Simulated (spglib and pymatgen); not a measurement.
Simulated powder pattern, Co Kα, λ = 1.79026 Å (kinematic, ideal powder, no thermal factors, no anomalous dispersion; the 14 strongest lines at most, above 1 %, up to 2θ = 90°):

```csv
2θ (°),I/Imax (%)
27.86,14
31.41,71
32.75,100
33.10,72
33.62,40
39.69,12
41.03,45
51.09,25
52.93,12
53.98,32
56.77,19
58.34,19
67.82,12
69.01,13
```

Task: Which structure gives this pattern?
A. Li4TeO5, P-1 (No. 2), a = 5.0847 Å, b = 5.1422 Å, c = 7.7247 Å, α = 107.72°, β = 102.03°, γ = 101.67°
B. Bi2TeO6, Cmce (No. 64), a = 5.3722 Å, b = 16.6139 Å, c = 5.3831 Å, α = β = γ = 90.00°
C. HgTeO3, P-1 (No. 2), a = 6.1979 Å, b = 7.4151 Å, c = 7.5221 Å, α = 93.15°, β = 113.76°, γ = 92.41°
D. SrTeO3, P2₁/c (No. 14), a = 6.7918 Å, b = 7.2397 Å, c = 8.6794 Å, α = γ = 90.00°, β = 126.50°

Result: D, SrTeO3, P2₁/c (No. 14), a = 6.7918 Å, b = 7.2397 Å, c = 8.6794 Å, α = γ = 90.00°, β = 126.50°

Other candidates: HgTeO3, DFT-relaxed, Materials Project mp-28318; Li4TeO5, DFT-relaxed, Materials Project mp-4804; Bi2TeO6, DFT-relaxed, Materials Project mp-27251.

Coordinates from mp-972117 of the Materials Project (computed, not measured). (spglib and pymatgen; tolerance 0.01 Å.)
